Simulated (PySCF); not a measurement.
Gas-phase reaction: H2Se + 3 F2 ⇌ SeF4 + 2 HF

Energies from PySCF (xtb for GFN2), thermal terms from the rigid-rotor harmonic-oscillator model, ideal gas at 1 bar. † marks an energy on the PBE0/def2-TZVP geometry and frequencies; other levels use their own. 6-31G* has spherical d functions here. All species are closed-shell singlets. B3LYP is the form with VWN-RPA correlation. Se: all electrons, no relativistic terms. The harmonic model lacks anharmonicity and excited electronic states, which grow with temperature; levels with a mode under 35 cm⁻¹ are left out. Warning, point group unlike the PBE0 one: SeF4 (GFN2-xTB).

```tsv
level	ΔE electronic, kJ	ΔH°(298 K), kJ	ΔS°(298 K), J/K	ΔG°(600 K), kJ
B3LYP/6-31G*	-1181	-1165	-163	-1069
B3LYP/def2-TZVP†	-1327	-1309	-165	-1212
BLYP/def2-TZVP†	-1283	-1266	-165	-1169
GFN2-xTB	-1092	-1073	-156	-981
HF/6-31G*	-1244	-1227	-169	-1127
PBE/def2-SVP	-1222	-1204	-161	-1110
PBE0/def2-QZVP†	-1381	-1363	-165	-1266
```
ΔH° is lowest at PBE0/def2-QZVP† and highest at GFN2-xTB. No reference value is set beside these.
